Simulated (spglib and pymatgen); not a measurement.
Space group P4/mmm (No. 123); a = 4.008 Å, b = 4.008 Å, c = 7.995 Å, α = 90.00°, β = 90.00°, γ = 90.00°

```tsv
atom	site	symmetry	x	y	z
K	1d	4/mmm	0.5000	0.5000	0.5000
Na	1c	4/mmm	0.5000	0.5000	0.0000
Mg	2g	4mm	0.0000	0.0000	0.2466
F	4i	2mm.	0.0000	0.5000	0.2435
F	1a	4/mmm	0.0000	0.0000	0.0000
F	1b	4/mmm	0.0000	0.0000	0.5000
```

**Question.** Generate every atomic position in the conventional cell.

**Answer.** 10 atoms, in fractional coordinates:

```tsv
atom	x	y	z
K	0.5000	0.5000	0.5000
Na	0.5000	0.5000	0.0000
Mg	0.0000	0.0000	0.2466
Mg	0.0000	0.0000	0.7534
F	0.0000	0.5000	0.2435
F	0.0000	0.5000	0.7565
F	0.5000	0.0000	0.2435
F	0.5000	0.0000	0.7565
F	0.0000	0.0000	0.0000
F	0.0000	0.0000	0.5000
```

Coordinates from mp-1223318 of the Materials Project (computed, not measured). (spglib and pymatgen; tolerance 0.01 Å.)
